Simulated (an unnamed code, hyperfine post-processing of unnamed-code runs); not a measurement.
# Fermi-contact shifts in SrNi2P2H4O10, part 2 of 2

Aim: the shifts that the unpaired electrons of Ni give to the NMR lines of 31P, 1H and 17O in SrNi2P2H4O10 at 320 K.

DFT, PBEsol+U, plane-wave PAW, default files, collinear spin, scalar-relativistic.

So far. Step 2 (Saturated spin state): Spin density in the ac plane of the conventional cell at fractional y = 0.000, with atoms of Sr and P and O and H within 0.2 Å of it.

## (3) Spin flips

Above the ordering point the moments are not free: their couplings set the Weiss constant, which scales every shift. Reversing one ion measures these couplings, and shows at once how much of each shift that ion sends.

Input file input.yaml:

```yaml
crystal:
  lattice:
    - [4.44385, -3.02285, 0.0]
    - [4.44385, 3.02285, 0.0]
    - [-3.021076751, 0.0, 6.7306817652]
  atoms:
    - { symbol: Sr, position: [0.0, 0.0, 0.0] }
    - { symbol: Ni, position: [0.5, 0.0, 0.5], spin: -1.7 }
    - { symbol: Ni, position: [0.0, 0.5, 0.5], spin: 1.7 }
    - { symbol: P, position: [0.5875097293, 0.5875097293, 0.7779100236] }
    - { symbol: P, position: [0.4124902707, 0.4124902707, 0.2220899764] }
    - { symbol: O, position: [0.8141751012, 0.8141751012, 0.3611935253] }
    - { symbol: O, position: [0.1858248988, 0.1858248988, 0.6388064747] }
    - { symbol: O, position: [0.7026918901, 0.7026918901, 0.6621372086] }
    - { symbol: O, position: [0.2973081099, 0.2973081099, 0.3378627914] }
    - { symbol: O, position: [0.7066182077, 0.7066182077, 0.9984338389] }
    - { symbol: O, position: [0.2933817923, 0.2933817923, 0.0015661611] }
    - { symbol: O, position: [0.7328067897, 0.3073708181, 0.2721307553] }
    - { symbol: O, position: [0.6926291819, 0.2671932103, 0.7278692447] }
    - { symbol: O, position: [0.2671932103, 0.6926291819, 0.7278692447] }
    - { symbol: O, position: [0.3073708181, 0.7328067897, 0.2721307553] }
    - { symbol: H, position: [0.744522609, 0.744522609, 0.2044570958] }
    - { symbol: H, position: [0.255477391, 0.255477391, 0.7955429042] }
    - { symbol: H, position: [0.9262178582, 0.9262178582, 0.3658820047] }
    - { symbol: H, position: [0.0737821418, 0.0737821418, 0.6341179953] }
magnetization:
  spin_polarized: true
kpoints:
  mp_grid: { grid: [5, 5, 4] }
scf:
  lower_state_search: "off"
  occupations: { method: fermi_dirac, width: 0.02 }
hamiltonian:
  xc: pbesol
  hubbard: [{ species: Ni, l: d, u_eff: 5 }]
output:
  efg:
    contact_densities: true
    quadrupole_moments_barn: { Sr: 0.305, Ni: 0.162, O: -0.02558, H: 0.00285783 }
  forces: false
```

On the command line:

```sh
dft run input.yaml --threads 4 --pin off --max-ram 16384MiB --backend cpu --events-out ev --progress --plain --runs-dir out
```

Output:

```text
[a pick of lines, long numbers rounded; other set-up, energy and force rows are left out]
[...]
atom   1  Sr V_zz =    -3.592419   η = 0.6962   by run symmetry: allowed   C_q = -26.4936 MHz
[...]
atom   2  Ni V_zz =    -1.013787   η = 0.8372   by run symmetry: allowed   C_q = -3.9711 MHz
[...]
atom   3  Ni V_zz =    -1.013742   η = 0.8372   by run symmetry: allowed   C_q = -3.9710 MHz
[...]
atom   4  P  V_zz =    +1.219507   η = 0.3691   by run symmetry: allowed
[...]
atom   5  P  V_zz =    +1.219507   η = 0.3691   by run symmetry: allowed
[...]
atom   6  O  V_zz =    -9.546507   η = 0.8307   by run symmetry: allowed   C_q = +5.9047 MHz
[...]
atom   7  O  V_zz =    -9.546507   η = 0.8307   by run symmetry: allowed   C_q = +5.9047 MHz
[...]
atom   8  O  V_zz =    +9.243276   η = 0.4852   by run symmetry: allowed   C_q = -5.7172 MHz
[...]
atom   9  O  V_zz =    +9.243276   η = 0.4852   by run symmetry: allowed   C_q = -5.7172 MHz
[...]
atom  10  O  V_zz =    +9.349715   η = 0.1964   by run symmetry: allowed   C_q = -5.7830 MHz
[...]
atom  11  O  V_zz =    +9.349715   η = 0.1964   by run symmetry: allowed   C_q = -5.7830 MHz
[...]
atom  12  O  V_zz =    +9.152553   η = 0.3466   by run symmetry: allowed   C_q = -5.6611 MHz
[...]
atom  13  O  V_zz =    +9.152533   η = 0.3466   by run symmetry: allowed   C_q = -5.6610 MHz
[...]
atom  14  O  V_zz =    +9.152553   η = 0.3466   by run symmetry: allowed   C_q = -5.6611 MHz
[...]
atom  15  O  V_zz =    +9.152533   η = 0.3466   by run symmetry: allowed   C_q = -5.6610 MHz
[...]
atom  16  H  V_zz =    +1.464151   η = 0.2084   by run symmetry: allowed   C_q = +0.1012 MHz
[...]
atom  17  H  V_zz =    +1.464151   η = 0.2084   by run symmetry: allowed   C_q = +0.1012 MHz
[...]
atom  18  H  V_zz =    +3.756968   η = 0.1489   by run symmetry: allowed   C_q = +0.2596 MHz
[...]
atom  19  H  V_zz =    +3.756968   η = 0.1489   by run symmetry: allowed   C_q = +0.2596 MHz
[...]
Occupation matrices written to <dir>
```

The job ended after 70 s (4 threads of Arm Neoverse V1, shared host; peak memory 1.6 GiB; 4.6 min of CPU time).

The parallel state has -22259.2053 eV at zero smearing. Each flip reverses one ion with all its periodic images. It gives an energy and, by half the change of the contact field, the share of that set of ions in each shift at 320 K (ppm; atoms of one site can get unlike shares):

| atom reversed | energy (eV) | change (meV) | P | H(1) | H(2) | O(1) | O(2) | O(3) | O(4) |
| --- | --- | --- | --- | --- | --- | --- | --- | --- | --- |
| Ni2 | -22259.2002 | 5.1 | 1550 | -39 | -10.0 | 10400 | 10600 | 638 | -85 / 10600 |

In mean-field theory Θ = ΔE (S + 1) / (6 S k_B): Θ = 20 K. Couplings between an ion and its own images are missing, but in this cell they lie beyond the nearest magnetic neighbours. Θ = 0 is used for the shifts.

## (4) The ladder of functionals

Spin transfer to the ligands hangs on how far the functional delocalises the open shell, so other levels show how much the fields depend on it.

Contact fields (T) with all moments parallel; times on 4 threads of Arm Neoverse V1, shared host.

| level | moment (μB) | time | P | H(1) | H(2) | O(1) | O(2) | O(3) |
| --- | --- | --- | --- | --- | --- | --- | --- | --- |
| PBEsol +U Ni 5 eV | 4.00 | 44 s | 1.11 | -0.0279 | -0.00711 | 7.46 | 7.58 | 0.456 |
| PBEsol | 4.00 | 36 s | 1.17 | -0.0406 | -0.0133 | 9.16 | 9.28 | 0.594 |
| LDA +U Ni 5 eV | 4.00 | 37 s | 1.05 | -0.0305 | -0.0101 | 7.59 | 7.81 | 0.439 |

## (5) From fields to shifts

The shift is δ = B · g μB (S + 1) / (3 k_B (T − Θ)) with g = 2; at 320 K and Θ = 0 K one tesla gives 2799 ppm. The anisotropy is a sum over point dipoles on the Ni ions, scaled alike; on atoms bound to Ni, spin in their own p shell adds an anisotropy that this leaves out.

| site | nucleus | δ_iso (ppm) | with the calculated Θ | reduced anisotropy (ppm) | asymmetry |
| --- | --- | --- | --- | --- | --- |
| P | 31P | 3090 | 3300 | -169 | 0.66 |
| H(1) | 1H | -78 | -83 | 511 | 0.80 |
| H(2) | 1H | -20 | -21 | -711 | 0.98 |
| O(1) | 17O | 20900 | 22300 | -1200 | 0.39 |
| O(2) | 17O | 21200 | 22600 | -1070 | 0.32 |
| O(3) | 17O | 1280 | 1360 | 423 | 0.07 |
| O(4) | 17O | 10500 | 11200 | 1030 | 0.05 |
| Sr | 87Sr | -434 | -462 | 531 | 0.18 |

The reduced anisotropy is δ_zz − δ_iso, with zz the principal value farthest from δ_iso. The Weiss constant adds its own doubt: exchange couplings from semilocal functionals with a U can miss even their sign, and a Θ lower by 100 K would lower every shift by 24 %.

1H MAS at 9.4 T (400.2 MHz), 60 kHz, 320 K; contact and dipolar shift alone, no orbital or quadrupolar part; lines under 1.5 % of the strongest are left out. NMR lines, with heights relative to the strongest:

| position (ppm) | label | intensity |
| --- | --- | --- |
| -919.4 | H(2) -6 | 1.9 |
| -769.5 | H(2) -5 | 6.8 |
| -677.9 | H(1) -4 | 3.6 |
| -619.6 | H(2) -4 | 19 |
| -527.9 | H(1) -3 | 17 |
| -469.7 | H(2) -3 | 39 |
| -378.0 | H(1) -2 | 44 |
| -319.7 | H(2) -2 | 41 |
| -228.1 | H(1) -1 | 100 |
| -169.8 | H(2) -1 | 51 |
| -78.2 | H(1) centre | 71 |
| -19.9 | H(2) centre | 62 |
| 71.7 | H(1) +1 | 71 |
| 130.0 | H(2) +1 | 52 |
| 221.6 | H(1) +2 | 47 |
| 279.9 | H(2) +2 | 42 |
| 371.5 | H(1) +3 | 21 |
| 429.8 | H(2) +3 | 39 |
| 521.5 | H(1) +4 | 5.4 |
| 579.7 | H(2) +4 | 19 |
| 729.7 | H(2) +5 | 6.5 |
| 879.6 | H(2) +6 | 1.8 |

## (6) Summary of results

```yaml
spin_of_ni: 1.00
weiss_constant_mean_field_rough_not_used: 20 K
31p_contact_shift_at_320_k_theta_0_k: 3090 ppm
1h_contact_shift_at_320_k_theta_0_k: -78, -20 ppm
17o_contact_shift_at_320_k_theta_0_k: 20900, 21200, 1280, 10500 ppm
87sr_contact_shift_at_320_k_theta_0_k: -434 ppm
```

In words: At 320 K the Ni moments shift 31P on P by 3090 ppm, 1H on H(1) by -78 ppm, 1H on H(2) by -20 ppm, 17O on O(1) by 20900 ppm, 17O on O(2) by 21200 ppm and 17O on O(3) by 1280 ppm, scaled with a pure Curie law. No measured Weiss constant is at hand, and the one from single flips is too rough to scale with, so the shifts are given for a pure Curie law; each 30 K of Θ would move them by about 9 %. The calculated Θ of 20 K would multiply them by 1.07. Over the levels shown that keep the moment, the field at P runs from 1.05 T (LDA +U Ni 5 eV) to 1.17 T (PBEsol). 1 further run of this session (trial settings, or flips that did not finish) is not shown. The shift of H(1) and H(2) is negative: the spin density at the nucleus is opposite to the Ni moments, the mark of spin polarisation outweighing delocalisation. All this holds only well above the ordering temperature and the strongest exchange, neither of which is computed. The orbital (chemical) shift and the pseudocontact shift from g anisotropy are not included. g = 2 is used; Ni²⁺ has g near 2.2, which would raise the shifts by about a tenth. For anions bound to the magnetic ion the point-dipole anisotropy lacks the spin in their own p orbitals, and their lines are broad and relax fast. On O(3) total and valence fields differ by over a quarter of the total (by up to 0.40 times the total); that core part hangs on the functional and on the program's treatment of the cores, and where it exceeds the total neither size nor sign of the shift is settled. The dipole sum is for a spherical crystallite; bulk susceptibility, which broadens real lines, and quadrupolar couplings are left out.

[Logs are printed without paths, hosts, clocks, repeated set-up lines and the standing remarks that a program may print on its own settings, such as how far it seeks lower states.]

[Hosts, paths, dates, database ids (printed as entryN), source tags and the programs' standing remarks are cut or masked in the printed files.]
